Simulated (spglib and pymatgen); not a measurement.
# Ho$_{3}$(P$_{3}$Pd$_{10}$)$_{2}$: a form to analyse

Ho$_{3}$(P$_{3}$Pd$_{10}$)$_{2}$: cubic, a = 12.1747 Å, b = 12.1747 Å, c = 12.1747 Å, α = 90.00°, β = 90.00°, γ = 90.00°.

Problem. Give the spacings of the planes (1 0 -1) and (032) and the angle between them.

Solution. d(1 0 -1) = 8.609 Å, d(032) = 3.377 Å, angle between normals 113.1°; both lie in the zone [3 -2 3].

Problem. Compute d for (-2 2 1) and (133) and their interplanar angle.

Solution. d(-2 2 1) = 4.058 Å, d(133) = 2.793 Å, angle between normals 57.6°; both lie in the zone [3 7 -8].

Problem. Give the spacings of the planes (2 3 -1) and (233) and the angle between them.

Solution. d(2 3 -1) = 3.254 Å, d(233) = 2.596 Å, angle between normals 55.3°; both lie in the zone [3 -2 0].

The structure is the DFT-relaxed one (GGA, GGA+U or r2SCAN) of Materials Project entry mp-1212386. Analysis: spglib and pymatgen, 0.01 Å.
